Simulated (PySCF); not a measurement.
Gas-phase reaction: 2 InCl₃.NH₃ ⇌ 2 InH + 3 Cl₂ + 2 NH₂

Computed with PySCF and rigid-rotor harmonic-oscillator thermochemistry at 1 bar. † marks an energy on the PBE0/def2-TZVP geometry and frequencies; other levels use their own. MP2 and CCSD(T) freeze the core. Open shells (unrestricted): NH₂ (multiplicity 2); the rest are closed-shell singlets. B3LYP is the form with VWN-RPA correlation. In: scalar-relativistic def2 core potential, no spin-orbit coupling. Adducts (InCl₃.NH₃) have no counterpoise correction, and HF, PBE, BLYP, B3LYP and PBE0 lack dispersion. InCl₃.NH₃, InH: computed as isolated molecules; such fragments, hydroxides, amides, oligomers or adducts are transient or little studied in the gas. MP2 isn't extrapolated to the basis-set limit. CCSD(T) isn't extrapolated to the basis-set limit.

| level | ΔH°(298 K), kJ |
|---|---|
| B3LYP/def2-TZVP† | (withheld) |
| CCSD(T)/def2-SVP† | 1916 |
| M06-2X/def2-TZVP† | (withheld) |
| MP2/def2-SVP† | 2051 |
| MP2/def2-TZVPP† | 1955 |
| PBE/def2-SVP | (withheld) |
| PBE0/def2-QZVP† | 1804 |
| PBE0/def2-TZVP | 1812 |
| ωB97X-V/def2-TZVP† | (withheld) |

Problem. Complete the blanks.

Solution. 
- B3LYP/def2-TZVP†, ΔH°(298 K), kJ: 1712
- M06-2X/def2-TZVP†, ΔH°(298 K), kJ: 1926
- PBE/def2-SVP, ΔH°(298 K), kJ: 1841
- ωB97X-V/def2-TZVP†, ΔH°(298 K), kJ: 1884
